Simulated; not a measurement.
DFT, PBE, plane waves, the program's default PAW files: diamond-structure Si with a vacancy, atoms displaced (Si63), unrelaxed at the host's lattice constant, 63 atoms. Basis and mesh were picked for this test and aren't claimed converged.

Input for the program:
```yaml
crystal:
  lattice:
    - [10.862, 0.0, 0.0]
    - [0.0, 10.862, 0.0]
    - [0.0, 0.0, 10.862]
  atoms:
    - { symbol: Si, position: [0.126389, 0.121375, 0.125039] }
    - { symbol: Si, position: [0.004303, 0.24869, 0.254899] }
    - { symbol: Si, position: [0.122929, 0.372701, 0.376185] }
    - { symbol: Si, position: [0.250008, 0.000147, 0.25195] }
    - { symbol: Si, position: [0.374867, 0.128965, 0.374356] }
    - { symbol: Si, position: [0.249248, 0.251805, 0.001184] }
    - { symbol: Si, position: [0.371493, 0.376766, 0.123593] }
... (53 lines of coordinates left out) ...
    - { symbol: Si, position: [0.875927, 0.627208, 0.87498] }
    - { symbol: Si, position: [0.745359, 0.753433, 0.503081] }
    - { symbol: Si, position: [0.872269, 0.878144, 0.62251] }
kpoints:
  mp_grid: { grid: [2, 2, 2] }
hamiltonian:
  xc: pbe
  pseudopotentials: { kind: paw }
scf:
  occupations: { method: gaussian, width: 0.05 }
output:
  forces: true
```

The program reports k-points after symmetry: 8, bands at the start: 189, electrons: 252, plane waves at Γ: 25173, cutoff (eV): 420, FFT grid: 75×75×75, symmetry operations: 1.

Machine: one whole node, Arm Neoverse V2, 96 cores on 1 socket, no SMT, 1 L3 cache group.

Wall times, medians of two to five repeats, each run alone on the node (launch to exit). Processes are pinned to neighbouring cores unless said otherwise. The times hold for this build (release build for Arm (Neoverse V2), one process with threads). Scratch files lie in a memory file system.

Started as
```bash
OMP_NUM_THREADS=16 DFT_TIMINGS=1 dft run --backend cpu --threads 16 --max-ram 200GiB --events-out run.ndjson --runs-dir run.runs --progress --plain run.yaml
```
(16 threads, scf.mixing.preconditioner = auto (default)) it takes 7.8 s and 8 SCF iterations (all cycles of the run, searches included).

### Question
What happens to the run time with scf.mixing.preconditioner = ldos?

### Answer
About 9.7 s (2 runs within 1 %): 1.2× as long. The largest move is in band solves (diag): 5.9 s to 7.4 s. The band solves carry the change: the iterations make 22900 against 29190 applications of H to a band, at 0.26 against 0.25 ms of diag time each. As resolved by the program: preconditioner Kerker against LDOS. SCF iterations (all cycles of the run, searches included) go from 8 to 12; applications of H to a band go from 23284 to 29574. Change in the result: energy under 0.001 meV/atom, forces (largest component) 0.15 meV/Å.
